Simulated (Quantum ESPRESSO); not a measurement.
Field gradients of Cs₂LiYF₆ from the PAW reconstruction of the field gradient on a scalar-relativistic PBE ground state (a modified build of Quantum ESPRESSO, JTH datasets). The input of pw.x:

```
&CONTROL
  calculation = 'scf'
  prefix = 'x'
  pseudo_dir = './pseudo'
  outdir = './out'
  tprnfor = .true.
/
&SYSTEM
  ibrav = 0
  nat = 10
  ntyp = 4
  ecutwfc = 45
  ecutrho = 180
  occupations = 'fixed'
  nbnd = 41
/
&ELECTRONS
  conv_thr = 1e-11
/
ATOMIC_SPECIES
Cs 132.905 Cs.GGA_PBE-JTH.UPF
Li 6.940 Li.GGA_PBE-JTH.UPF
Y 88.906 Y.GGA_PBE-JTH.UPF
F 18.998 F.GGA_PBE-JTH.UPF
CELL_PARAMETERS angstrom
   -0.000000000000     4.525638300000     4.391213400000
    4.525638300000    -0.000000000000     4.391213400000
    4.525638300000     4.525638300000     0.000000000000
ATOMIC_POSITIONS crystal
Cs     0.250000000000     0.250000000000     0.250000000000
Cs     0.750000000000     0.750000000000     0.750000000000
Li     0.500000000000     0.500000000000     0.500000000000
Y      0.000000000000    -0.000000000000    -0.000000000000
F      0.251171027400     0.251171027400     0.748828972600
F      0.748828972600     0.748828972600     0.251171027400
F      0.757317962700     0.242682037300     0.242682037300
F      0.242682037300     0.757317962700     0.757317962700
F      0.242682037300     0.757317962700     0.242682037300
F      0.757317962700     0.242682037300     0.757317962700
K_POINTS automatic
5 5 5 0 0 0
```
The cell was made here from a computed Materials Project entry: strained by -2 % along the cube axis and by +1 % across it, atoms relaxed (PBE without dispersion, pw.x of Quantum ESPRESSO, symmetry kept). The parent is Cs2LiYF6 in Fm-3m; whether this form has been observed was not checked. Stability against distortions was not tested. The run has no spin polarisation.

Vzz is the sum of three terms, each taken along its main axis: the smooth valence density, the ions (nucleus and frozen core) with the augmentation charges of all other spheres, and the all-electron minus smooth density in the atom's own sphere. The split hangs on the datasets.  Cores are frozen. Against all-electron runs on small test molecules, this scheme's |Vzz| missed by −6 to +4 % (−29 % in KF) on F. Y had no test against all-electron runs.

| site | smooth valence density | ions and other spheres | own sphere | Vzz (a.u.) |
|---|---|---|---|---|
| Y (atom 4) | 0.006 | -0.006 | [?] | [?] |
| F1 (atoms 5, 6) | -0.248 | 0.300 | [?] | [?] |
| F2 (atoms 7, 8, 9, 10) | -0.245 | 0.291 | [?] | [?] |

Task: Some entries are withheld; supply them.

Result: 
- Y (atom 4), own sphere: 0.068
- Y (atom 4), Vzz (a.u.): 0.068
- F1 (atoms 5, 6), own sphere: 0.216
- F1 (atoms 5, 6), Vzz (a.u.): 0.269
- F2 (atoms 7, 8, 9, 10), own sphere: 0.185
- F2 (atoms 7, 8, 9, 10), Vzz (a.u.): 0.232
